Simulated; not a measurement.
## Convergence study of the plane-wave cutoff for BeTe (F-43m, 2 atoms in the cell)

```
BeTe
1.0
    0.00000     2.80092     2.80092
    2.80092     0.00000     2.80092
    2.80092     2.80092     0.00000
Be Te
1 1
Direct
  0.00000   0.00000   0.00000
  0.25000   0.25000   0.25000
```

Computed with PBE (plane waves, PAW).

Base settings: basis.ecutwfc = 420 eV; kpoints.mp_grid.grid = 8 8 8; hamiltonian.xc = pbe; hamiltonian.pseudopotentials = {kind: paw} (the program's default PAW files); scf.occupations.method = fermi_dirac; scf.occupations.width = 0.05 eV.

The second cell is the first with its lattice scaled by 0.98.

The mesh stays at the base's, so the ladder's end is converged at best in this setting alone.

The first pressure column holds the program's estimate of the finite-basis (Pulay) stress, which hides part of the cutoff error; the other is without it.

Only quantities that move along the ladder and can be compared are tabulated.

The count of work is k-points × plane waves × bands × iterations; it is no time. 

The starting cell has typed, rounded lattice constants, without a prior relaxation at this level. Its lattice was rescaled by up to half a per cent. Spin-orbit coupling is off.

| basis.ecutwfc | free energy less the last step's (meV/atom) | energy of the compressed cell less the first (meV/atom) | pressure (GPa) | pressure without the Pulay estimate (GPa) | gap on the mesh (eV) | count of work / last |
|---|---|---|---|---|---|---|
| 145 eV | 31206.05 | -230.13 | -7.88 | -790.47 | 2.564 | 0.054 |
| 170 eV | 12182.85 | 92.45 | -2.32 | -384.68 | 2.212 | 0.073 |
| 190 eV | 5631.80 | -12.03 | -1.98 | -206.12 | 2.020 | 0.082 |
| 210 eV | 2488.62 | 48.49 | 1.46 | -104.05 | 1.992 | 0.084 |
| 230 eV | 1082.55 | 13.20 | 1.48 | -50.85 | 1.949 | 0.090 |
| 250 eV | 443.12 | 30.48 | 2.14 | -22.81 | 1.953 | 0.11 |
| 295 eV | 47.07 | 31.51 | 2.02 | -1.61 | 1.950 | 0.14 |
| 335 eV | 4.97 | 33.02 | 2.00 | 1.58 | 1.948 | 0.17 |
| 380 eV | 1.18 | 32.89 | 1.99 | 1.96 | 1.949 | 0.26 |
| 420 eV | 0.62 | 32.90 | 1.99 | 1.97 | 1.949 | 0.32 |
| 460 eV | 0.25 | 32.90 | 1.99 | 1.98 | 1.948 | 0.30 |
| 505 eV | 0.12 | 32.89 | 1.99 | 1.99 | 1.948 | 0.36 |
| 565 eV | 0.08 | 32.89 | 1.99 | 1.99 | 1.948 | 0.43 |
| 630 eV | 0.05 | 32.88 | 1.99 | 1.99 | 1.948 | 0.51 |
| 735 eV | 0.03 | 32.88 | 1.99 | 1.99 | 1.948 | 0.63 |
| 840 eV | 0.02 | 32.88 | 1.99 | 1.99 | 1.948 | 0.77 |
| 1010 eV | 0.00 | 32.88 | 1.99 | 1.99 | 1.948 | 1.0 |

Coarsest basis.ecutwfc that holds the gap on the mesh within 0.05 eV of the last step, with all finer ones: 210 eV, at 0.084 of the last step's count of work; the step before is off by 0.072 eV.

Coarsest basis.ecutwfc that holds the pressure without the Pulay estimate within 0.2 GPa of the last step, with all finer ones: 380 eV, at 0.26 of the last step's count of work; the step before is off by 0.42 GPa.

Coarsest basis.ecutwfc that holds the energy of the compressed cell less the first within 1 meV/atom of the last step, with all finer ones: 335 eV, at 0.17 of the last step's count of work; the step before is off by 1.4 meV/atom.

The energy difference between the two cells stays within 1 meV/atom of the last step's from 335 eV on, the total only from 420 eV on: much of the error is common to both cells and cancels.

At the lowest cutoff the pressure without the Pulay estimate lies 792 GPa under the last step's, the usual sign of Pulay stress in an incomplete plane-wave basis.

Keys are those of the program.
